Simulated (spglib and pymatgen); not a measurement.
```cif
data_In3Nd3Ni3
_chemical_formula_sum 'Nd3 In3 Ni3'
_space_group_name_H-M_alt 'P-62m'
_space_group_IT_number 189
_space_group_name_Hall 'P -6 -2'
_cell_length_a 7.57190
_cell_length_b 7.57190
_cell_length_c 3.87246
_cell_angle_alpha 90.000
_cell_angle_beta 90.000
_cell_angle_gamma 120.000
loop_
_atom_site_label
_atom_site_type_symbol
_atom_site_symmetry_multiplicity
_atom_site_Wyckoff_symbol
_atom_site_fract_x
_atom_site_fract_y
_atom_site_fract_z
_atom_site_occupancy
Nd1 Nd 3 g 0.41622 0.41622 0.50000 1
In1 In 3 f 0.00000 0.24671 0.00000 1
Ni1 Ni 1 b 0.00000 0.00000 0.50000 1
Ni2 Ni 2 c 0.33333 0.66667 0.00000 1
```

What layers does a cut along (001) meet, and what is the surface unit cell?

Surface mesh 7.572 Å × 7.572 Å, angle 120.0°, area 49.65 Å². The stacking repeats (up to a lateral shift) every 3.872 Å. Layers (atoms within 0.1 Å grouped), per mesh:

```csv
layer,height (Å),atoms,gap to next (Å)
1,0.00,Nd3 Ni,1.94
2,1.94,In3 Ni2,1.94
```

Coordinates from mp-1078673 of the Materials Project (computed, not measured). By spglib and pymatgen, symprec 0.01 Å.
